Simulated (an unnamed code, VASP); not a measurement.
# GaN in two plane-wave programs, part 2 of 3

Wanted: the spread between two codes on one cell, functional and k mesh.

VASP 6.6.1 and the unnamed code.

So far: Set-up; VASP: band structure, HSE03.

The database entry behind the starting cell differs from later determinations by our own check (thin film, about 0.3 % long), so it need not match the best structure at ambient conditions.

## 3. The unnamed code: band structure, HSE03

Level of this step: the unnamed code beside VASP: Kohn-Sham DFT, plane waves, HSE03 (unnamed code).

The unnamed code runs on its default PAW (the set named soft_2) files.

The same cell, functional, mesh and smearing now go to the unnamed code, which takes its cutoff from its data sets.

Contents of input.yaml:

```yaml
crystal:
  lattice:
    - [3.1972, 0.0, 0.0]
    - [-1.5986, 2.768856421, 0.0]
    - [0.0, 0.0, 5.207]
  atoms:
    - { symbol: Ga, position: [0.6666666667, 0.3333333333, 0.5912] }
    - { symbol: Ga, position: [0.3333333333, 0.6666666667, 0.0912] }
    - { symbol: "N", position: [0.6666666667, 0.3333333333, 0.9688] }
    - { symbol: "N", position: [0.3333333333, 0.6666666667, 0.4688] }
hamiltonian:
  xc: { exchange: pbe, correlation: pbe, exx: { coeff: 0.25, omega: 0.3 } }
  pseudopotentials: { kind: paw }
kpoints:
  mp_grid: { grid: [5, 5, 3] }
  band_path:
    path:
      - [0.0, 0.0, 0.0]
      - [0.4, 0.0, 0.0]
      - [0.4, 0.2, 0.0]
      - [0.2, 0.2, 0.0]
      - [0.0, 0.0, 0.1]
      - [0.0, 0.0, 0.5]
      - [0.4, 0.0, 0.5]
      - [0.4, 0.2, 0.5]
      - [0.2, 0.2, 0.5]
      - [0.5, 0.0, 0.4]
      - [0.33333, 0.33333, 0.0]
      - [0.33333, 0.33333, 0.5]
    npoints: 1
scf:
  occupations: { method: gaussian, width: 0.02 }
  n_extra_bands: 8
output:
  forces: true
  stress: true
  eigenvalues: true
```

Run with:

```sh
$ dft run input.yaml --threads 4 --pin off --max-ram 9216MiB --backend cpu --events-out ev --progress --plain --runs-dir out
```

Numbers of over 12 decimals in the logs are rounded to 6 here.

Output:

```text
Warning: output.stress: scf.convergence.dr2_threshold = 1e-7 eV (the SCF's general default) is looser than the 4e-10 eV advised for a printed stress (1e-10 eV for each atom of the cell: 4). What an SCF threshold leaves in a stress goes as its square root, and in the free energy as the threshold itself, and one threshold admits the most on a small cell: [figures from the program's tests cut] Set scf.convergence.dr2_threshold to 4e-10 eV or tighter. The threshold is an SCF's pass mark: one that does not reach it within its budget of iterations ends unconverged, or closes short of it on a stop that the run arms, and scf.convergence.dr2_threshold's page says what that costs each kind of run
Warning: output.stress: scf.exx.energy_threshold = 1e-6 eV is looser than the 4e-8 eV advised for a stress under a hybrid functional (1e-8 eV for each atom of the cell: 4). Every SCF of the exchange loop can meet its threshold on dr2 while the loop round them stops early: no threshold on dr2 bounds what that leaves in the stress. Set scf.exx.energy_threshold to 4e-8 eV or tighter. The threshold is the loop's pass mark: a loop that does not reach it within its budget of cycles ends unconverged, and scf.exx.energy_threshold's page has the law
scf.n_extra_bands = 8 over 18 filled bands (N_el = 36.0): the run solves 26 bands
Engine: dft, aarch64-unknown-linux-gnu
Pseudopotentials: kind: paw
Pseudopotential: Ga, paw, valence charge 13, recommended cutoff 420 eV (normal), Ga.paw
Pseudopotential: N, paw, valence charge 5, recommended cutoff 420 eV (normal), N.paw
Functional definition: unnamed
  parameter a_1 = 0.25
  parameter omega_1 = 0.3/angstrom
  exchange = pbe_x + (-a_1)*pbe_x_sr(omega_1) + a_1*exact_x_sr(omega_1)
  correlation = pbe_c
Crystal: 4 atoms, lattice volume = 46.095 Å³
Basis set: ecut = 420 eV, 917 PW (Γ), exchange–correlation on 48×48×72 points (8 copies of the dense FFT grid, shifted against one another)
Bands: 26, of which v1, the nominal top of the filled ones, is band 18 counted from 1 (17 counted from 0)
Symmetry: 12 space group operations
Space group: P63mc (ITA 186), of the structure as read, at distance tolerance 3.6e-5 Å
k-points: 10 of 75 (time reversal used)
Non-local potential: Ga, projectors of the file, l = 0: 2, l = 1: 2, l = 2: 3, l = 3: 1
Non-local potential: N, projectors of the file, l = 0: 2, l = 1: 2, l = 2: 1
PAW form: soft (Blöchl's): semilocal exchange-correlation on the pseudo side does not see the compensation charge
PAW frozen core: Ga, regenerated for the run's functional, and the local potential with it (the file was generated under x = pbe(κ = 0.804, μ = 0.219515), c = pbe(β = 0.066725))
PAW frozen core: N, regenerated for the run's functional, and the local potential with it (the file was generated under x = pbe(κ = 0.804, μ = 0.219515), c = pbe(β = 0.066725))
PAW one-centre angular grid: Ga, 590 points (default); XC on 64 Gauss nodes
PAW one-centre angular grid: N, 110 points (default); XC on 64 Gauss nodes
Initial density: superposition of atomic densities (neutral atoms: chi_scale 0, normalization atom), corrected by the library's trained network
Initial wavefunctions: pseudopotential atomic-orbital guess
Functional: x = pbe(κ = 0.804, μ = 0.219515), c = pbe(β = 0.066725), warm-up for x = pbe(κ = 0.804, μ = 0.219515) + 0.25 (exact − pbe) at short range (hse, ω = 0.3 Å⁻¹), c = pbe(β = 0.066725)
SCF iter   1: F=—  HF=-8335.815423 eV  |F-HF|=—  |Δ(HF+E_count)|=         —  Δρ=8.39e-4  dr2=1.26e-4  ethr=1.77e-3  ⟨swp⟩=2.0  Hψ=1648  notcnv=0
preconditioner: auto → none  [insulator: Δε(μ)=1.844 eV  Ē_g=18.729 eV  σ=0.020 eV  W_gap=1.00  n_scr=22 (ndim 8)  ℏωp=32.8 eV  f_vac=0.010  D(μ)=0.00/eV (n_scr^D=0)]
SCF iter   2: F=-8335.815772 eV  HF=-8335.815669 eV  |F-HF|=1.03e-4  |Δ(HF+E_count)|=   2.46e-4  Δρ=3.90e-4  dr2=2.71e-5  ethr=3.49e-7  ⟨swp⟩=4.5  Hψ=749  notcnv=0
SCF 1 stopped early in 2 iterations: F = -8335.815772 eV  dr2 = 2.71e-5
  greatest PAW one-centre occupation: 0.995 electrons in one spin orbital (limit 2), on the Ga atom at site 0 (counted from 0), in its partial waves of l = 2
Initial density: handed on by an earlier stage of this run
Initial wavefunctions: those handed on with the density
Functional: x = pbe(κ = 0.804, μ = 0.219515) + 0.25 (exact − pbe) at short range (hse, ω = 0.3 Å⁻¹), c = pbe(β = 0.066725)
Exchange kernel: α = 0.2500, screened, ω = 0.3000 Å⁻¹, Wigner–Seitz truncation, v(0) = 502.4537 eV·Å³, q-mesh 5×5×3, nearest image of the exchange supercell L = 15.62 Å, pair-density grid 18×18×30, without the augmentation charges, whose exchange is taken in its separable form by FFT convolution over the k-point mesh (sized by the pseudopotential files, 20×20×36 at the most), smooth part of the exact exchange by density-matrix convolution
Frozen-core exchange: fock
SCF iter   1: F=—  HF=-8336.720677 eV  |F-HF|=—  |Δ(HF+E_count)|=         —  Δρ=1.75e-2  dr2=5.60e-2  ethr=7.53e-7  ⟨swp⟩=6.0  Hψ=1314  notcnv=0
preconditioner: auto → none  [insulator: Δε(μ)=2.862 eV  Ē_g=21.634 eV  σ=0.020 eV  W_gap=1.00  n_scr=22 (ndim 8)  ℏωp=32.8 eV  f_vac=0.010  D(μ)=0.00/eV (n_scr^D=0)]
SCF iter   2: F=—  HF=-8336.693439 eV  |F-HF|=—  |Δ(HF+E_count)|=   2.72e-2  Δρ=4.20e-3  dr2=5.48e-3  ethr=7.53e-7  ⟨swp⟩=4.0  Hψ=960  notcnv=0
SCF iter   3: F=—  HF=-8336.706479 eV  |F-HF|=—  |Δ(HF+E_count)|=   1.30e-2  Δρ=4.18e-3  dr2=2.93e-3  ethr=7.53e-7  ⟨swp⟩=4.0  Hψ=965  notcnv=0
SCF iter   4: F=—  HF=-8336.706065 eV  |F-HF|=—  |Δ(HF+E_count)|=   4.14e-4  Δρ=1.45e-3  dr2=4.90e-4  ethr=7.53e-7  ⟨swp⟩=3.1  Hψ=623  notcnv=0
SCF iter   5: F=—  HF=-8336.706072 eV  |F-HF|=—  |Δ(HF+E_count)|=   7.55e-6  Δρ=4.00e-4  dr2=7.95e-5  ethr=7.53e-7  ⟨swp⟩=3.0  Hψ=528  notcnv=0
SCF iter   6: F=—  HF=-8336.706289 eV  |F-HF|=—  |Δ(HF+E_count)|=   2.17e-4  Δρ=2.33e-4  dr2=1.03e-5  ethr=1.83e-7  ⟨swp⟩=4.0  Hψ=696  notcnv=0
iter 7 solved again at ethr=3.49e-10 eV; its pass at ethr=2.76e-8 eV (dr2=1.26e-7 eV) is discarded
SCF iter   7: F=-8336.706280 eV  HF=-8336.706280 eV  |F-HF|=1.71e-7  |Δ(HF+E_count)|=   8.68e-6  Δρ=2.65e-5  dr2=4.84e-7  ethr=3.49e-10  ⟨swp⟩=4.5  Hψ=1267  notcnv=0  defer=2
SCF 2 stopped early in 7 iterations: F = -8336.706280 eV  dr2 = 4.84e-7
  Residual-converged pass: ⟨swp⟩=3.0  Hψ=446  notcnv=0  max |occ|·‖R‖ = 6.2e-6 eV (tolerance 6.7e-6 eV)  dr2=4.84e-7  dr2_onsite=4.02e-8  max |Δocc| = 0.0e0
  greatest PAW one-centre occupation: 0.996 electrons in one spin orbital (limit 2), on the Ga atom at site 1 (counted from 0), in its partial waves of l = 2
hybrid outer 1: dexx = +1.481e-2 eV, tail = 4.94e-5 eV
Exchange kernel: α = 0.2500, screened, ω = 0.3000 Å⁻¹, Wigner–Seitz truncation, v(0) = 502.4537 eV·Å³, q-mesh 5×5×3, nearest image of the exchange supercell L = 15.62 Å, pair-density grid 18×18×30, without the augmentation charges, whose exchange is taken in its separable form by FFT convolution over the k-point mesh (sized by the pseudopotential files, 20×20×36 at the most), smooth part of the exact exchange by density-matrix convolution
Frozen-core exchange: fock
SCF iter   1: F=—  HF=-8336.705748 eV  |F-HF|=—  |Δ(HF+E_count)|=         —  Δρ=1.07e-4  dr2=5.03e-6  ethr=6.86e-7  ⟨swp⟩=4.1  Hψ=610  notcnv=0
preconditioner: auto → none  [insulator: Δε(μ)=2.895 eV  Ē_g=21.462 eV  σ=0.020 eV  W_gap=1.00  n_scr=22 (ndim 8)  ℏωp=32.8 eV  f_vac=0.012  D(μ)=0.00/eV (n_scr^D=0)]
SCF iter   2: F=—  HF=-8336.705748 eV  |F-HF|=—  |Δ(HF+E_count)|=   4.86e-7  Δρ=1.42e-5  dr2=1.50e-7  ethr=1.30e-8  ⟨swp⟩=4.0  Hψ=588  notcnv=0
SCF iter   3: F=—  HF=-8336.705749 eV  |F-HF|=—  |Δ(HF+E_count)|=   7.71e-7  Δρ=1.19e-5  dr2=4.91e-8  ethr=1.74e-10  ⟨swp⟩=4.2  Hψ=818  notcnv=0
SCF iter   4: F=—  HF=-8336.705749 eV  |F-HF|=—  |Δ(HF+E_count)|=   8.53e-9  Δρ=1.28e-6  dr2=1.23e-9  ethr=1.30e-10  ⟨swp⟩=3.0  Hψ=491  notcnv=0
SCF iter   5: F=-8336.705749 eV  HF=-8336.705749 eV  |F-HF|=1.27e-10  |Δ(HF+E_count)|=   6.61e-9  Δρ=6.45e-7  dr2=1.94e-10  ethr=1.55e-12  ⟨swp⟩=4.3  Hψ=782  notcnv=0
SCF 3 converged in 5 iterations: F = -8336.705749 eV  dr2 = 1.94e-10
  Residual-converged pass: ⟨swp⟩=2.0  Hψ=404  notcnv=0  max |occ|·‖R‖ = 5.8e-7 eV (tolerance 6.3e-7 eV)  dr2=1.94e-10  dr2_onsite=2.36e-11  max |Δocc| = 0.0e0
  greatest PAW one-centre occupation: 0.996 electrons in one spin orbital (limit 2), on the Ga atom at site 0 (counted from 0), in its partial waves of l = 2
hybrid outer 2: dexx = +7.212e-7 eV, tail = 2.09e-8 eV, Δε = 3.31e-3 eV (about 7.70e-5 eV left of the loop's levels), ΔF = 1.44e-4 eV/Å (tail 4.95e-5)
NSCF: frozen V_eff on 12 k-points
hybrid SCF converged: 2 outer / 12 inner (+2 warm-up), last move |dexx| = 7.21e-7 eV, tail = 2.09e-8 eV
Stability not checked: this state was not tested for a lower state beside it, because the functional holds exact exchange (a hybrid, or Hartree-Fock), whose exchange loop this test does not read (fock_operator; see scf.lower_state_search)
Free energy (F): -8336.705749 eV
Frozen-core exchange: fock
Harris-Foulkes:  -8336.705749 eV  (|F-HF|=1.27e-10)
Internal energy: -8336.705749 eV  (E = F + TS)
E sigma→0 (E₀):  -8336.705749 eV
Fermi energy:    10.311793 eV
--- Per-component energies (eV) ---
  E_band       = -90.037637
  E_kinetic    = 492.836260
  E_local      = -3925.489364  (includes V_loc(G=0)·N_el)
  E_nonlocal   = 949.804987
  E_hartree    = 1812.569417
  E_xc         = -210.547015
  E_vxc        = -217.102299  (∫ρ·V_xc dr)
  E_exx        = -117.585486  (= α·E_x^exact, valence–valence)
  E_paw        = -4174.407477  (= ΣΔE_a)
  E_vpaw       = -780.054546  (= ΣTr[D̂ρ^β])
  E_aug_tail   = 0.000099  (compensation charges beyond the density's cutoff)
  E_ewald      = -3164.030533
  E_core_change = 0.143362  (= ΣΔE_core)
  E_smearing   = -0.000000  (= −TS)
  E_closure    = -0.000000  (closes the sum)
  Σ components = -8336.705749   (vs F -8336.705749, Δ=0.00e0)
--- Forces (eV/Å), atoms counted from 1 ---
  atom   1  Ga     0.00000000     0.00000000     0.03553506
  atom   2  Ga    -0.00000000    -0.00000000     0.03553506
  atom   3  N      0.00000000     0.00000000    -0.03555199
  atom   4  N     -0.00000000    -0.00000000    -0.03555199
  max |Σ_I F_I| component: 3.39e-5 eV/Å
--- Stress (GPa, compression-positive) ---
       -1.926264       0.000000       0.000000
        0.000000      -1.926264       0.000000
        0.000000       0.000000      -2.814763
  P = ⅓ Tr σ = -2.2224 GPa (-22.224 kbar)
--- Band table (eV; the first three rows and the last of 10) ---
  k-point 0: bands = [... 14 lower, 7.7725, 8.8491, 8.8638, 8.8638, 11.7597, 14.2422, 19.4904, 20.0238, ... 4 higher]
  k-point 1: bands = [... 14 lower, 8.0350, 8.0350, 8.5804, 8.5804, 13.4894, 14.3947, 18.8025, 19.1666, ... 4 higher]
  k-point 2: bands = [... 14 lower, 6.5914, 7.0536, 8.4127, 8.5032, 13.6939, 15.8526, 17.9248, 18.8456, ... 4 higher]
  k-point 9: bands = [... 14 lower, 4.6445, 5.7985, 6.5561, 7.2736, 15.2777, 16.5094, 17.7094, 17.9397, ... 4 higher]
```

Wall time 27 s (4 threads of Arm Neoverse V2, shared host); peak memory 0.77 GiB; 96 s of CPU time.

Reading the cycles: dr2 is the Hartree energy of the density residual (eV), the measure of convergence; HF is the Harris–Foulkes estimate of the energy, which meets the free energy F at convergence.

## 4. Differences

Known differences besides the potentials themselves: exact exchange at q = 0 is treated differently, which shows on coarse meshes; VASP keeps PBE cores, the unnamed code makes them for the functional; the cutoff is 420 eV in the unnamed code and 520 eV in VASP; VASP takes a coarser grid for exact exchange (PRECFOCK = Fast). Total energies have different zeros and are not compared.

Both answers:

| quantity | unnamed code | VASP | difference |
| --- | --- | --- | --- |
| gap over the path points (eV) | 2.896 | 2.910 | -0.014 |

Forces (eV/Å; atoms numbered as in POSCAR):

| atom | unnamed code x, y, z | VASP x, y, z |
| --- | --- | --- |
| Ga1 | 0.000, 0.000, 0.036 | 0.000, 0.000, 0.035 |
| Ga2 | 0.000, 0.000, 0.036 | 0.000, 0.000, 0.035 |
| N3 | 0.000, 0.000, -0.036 | 0.000, 0.000, -0.035 |
| N4 | 0.000, 0.000, -0.036 | 0.000, 0.000, -0.035 |

Levels at points of the path, from each program's valence-band top (eV; 4 filled, then empty):

| k (reciprocal lattice) | unnamed code | VASP |
| --- | --- | --- |
| 0.000 0.000 0.000 | -1.09 -0.01 0.00 0.00 2.90 5.38 10.63 | -1.09 -0.01 0.00 0.00 2.91 5.38 10.64 |
| 0.400 0.000 0.000 | -4.61 -2.75 -1.80 -0.96 6.10 6.76 7.38 | -4.61 -2.75 -1.80 -0.96 6.10 6.77 7.38 |
| 0.400 0.200 0.000 | -4.61 -3.71 -2.53 -2.27 6.47 8.22 8.29 | -4.62 -3.71 -2.54 -2.27 6.47 8.23 8.29 |
| 0.200 0.200 0.000 | -4.58 -3.14 -1.53 -1.31 6.82 7.64 8.78 | -4.58 -3.14 -1.54 -1.31 6.83 7.64 8.78 |
| 0.000 0.000 0.100 | -1.07 -0.34 -0.03 -0.03 3.17 5.40 10.54 | -1.07 -0.34 -0.03 -0.03 3.19 5.40 10.55 |
| 0.000 0.000 0.500 | -0.56 -0.56 -0.56 -0.56 5.36 5.36 9.75 | -0.56 -0.56 -0.56 -0.56 5.37 5.37 9.75 |
| 0.400 0.000 0.500 | -2.06 -2.06 -1.92 -1.92 5.62 5.62 9.08 | -2.06 -2.06 -1.93 -1.93 5.62 5.62 9.08 |
| 0.400 0.200 0.500 | -3.69 -3.69 -1.61 -1.61 6.72 6.72 9.28 | -3.69 -3.69 -1.61 -1.61 6.72 6.72 9.28 |
| 0.200 0.200 0.500 | -2.70 -2.70 -1.89 -1.89 6.80 6.80 9.21 | -2.71 -2.71 -1.89 -1.89 6.81 6.81 9.21 |
| 0.500 0.000 0.400 | -2.49 -2.32 -1.76 -1.67 5.15 5.82 8.80 | -2.50 -2.32 -1.77 -1.67 5.15 5.82 8.80 |

The forces differ by 0.1 meV/Å r.m.s., which is 0.3 % of the r.m.s. force of 0.02 eV/Å (both taken over all components). Among the levels compared at these points, filled levels agree within 5 meV and empty ones within 14 meV.

## 5. The unnamed code: band structure, r2SCAN-EpsX with an exact-exchange share of 0.171

The same path points are solved in both programs, so levels can be compared one by one.

Edit input.yaml of step 3 so:

```diff
@@ -11,3 +11,3 @@
 hamiltonian:
-  xc: { exchange: pbe, correlation: pbe, exx: { coeff: 0.25, omega: 0.3 } }
+  xc: { exchange: r2scan, correlation: r2scan, exx: { coeff: 0.171 } }
   pseudopotentials: { kind: paw }
```

Output:

```text
[...]
Crystal: 4 atoms, lattice volume = 46.095 Å³
Basis set: ecut = 500 eV, 1141 PW (Γ), exchange–correlation on 96×96×160 points (64 copies of the dense FFT grid, shifted against one another)
Bands: 26, of which v1, the nominal top of the filled ones, is band 18 counted from 1 (17 counted from 0)
Symmetry: 12 space group operations
[...]
k-points: 10 of 75 (time reversal used)
[...]
--- Band table (eV; the first three rows and the last of 10) ---
  k-point 0: bands = [... 14 lower, 7.4323, 8.5214, 8.5331, 8.5331, 12.0403, 14.6222, 19.9707, 20.4889, ... 4 higher]
  k-point 1: bands = [... 14 lower, 7.6959, 7.6959, 8.2456, 8.2456, 13.8140, 14.7660, 19.2776, 19.6489, ... 4 higher]
  k-point 2: bands = [... 14 lower, 6.2412, 6.7054, 8.0791, 8.1687, 14.0243, 16.2539, 18.3463, 19.3006, ... 4 higher]
  k-point 9: bands = [... 14 lower, 4.2778, 5.4402, 6.2044, 6.9255, 15.6536, 16.9120, 18.1257, 18.3807, ... 4 higher]
[key lines of the parts left out:]
Free energy (F): -8350.861626 eV
Fermi energy:    10.286768 eV
P = ⅓ Tr σ = -5.1282 GPa (-51.282 kbar)
```

Wall time 37 s (4 threads); peak memory 1 GiB; 2.2 min of CPU time.

(Continued in part 3 of 3.)

[Lines on the potential files, build, host, timing and source positions are cut from VASP's logs without a mark.]

[Logs are printed without paths, hosts, clocks, repeated set-up lines and the standing remarks that a program may print on its own settings, such as how far it seeks lower states.]

[Hosts, paths, dates, database ids (printed as entryN), source tags and the programs' standing remarks are cut or masked in the printed files.]
